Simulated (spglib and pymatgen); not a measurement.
Eu$_{2}$H$_{3}$Cl in P-3m1

Space group P-3m1 (No. 164); a = 4.032 Å, b = 4.032 Å, c = 6.755 Å, α = 90.00°, β = 90.00°, γ = 120.00°

| atom | site | symmetry | x | y | z |
|---|---|---|---|---|---|
| Eu | 2d | 3m. | 0.3333 | 0.6667 | 0.2993 |
| H | 2d | 3m. | 0.6667 | 0.3333 | 0.3462 |
| H | 1b | -3m. | 0.0000 | 0.0000 | 0.5000 |
| Cl | 1a | -3m. | 0.0000 | 0.0000 | 0.0000 |

Describe the stacking of atomic layers parallel to (110) and the surface mesh of an ideal cut.

Surface mesh 6.755 Å × 6.983 Å, angle 90.0°, area 47.17 Å². The stacking repeats (up to a lateral shift) every 2.016 Å. Layers (atoms within 0.1 Å grouped), per mesh:

```json
[
 {"layer": "1", "height (Å)": "0.00", "atoms": "Eu2 H3 Cl", "gap to next (Å)": "2.02"}
]
```

The structure is the DFT-relaxed one (GGA, GGA+U or r2SCAN) of Materials Project entry mp-1018693. Analysis: spglib and pymatgen, 0.01 Å.
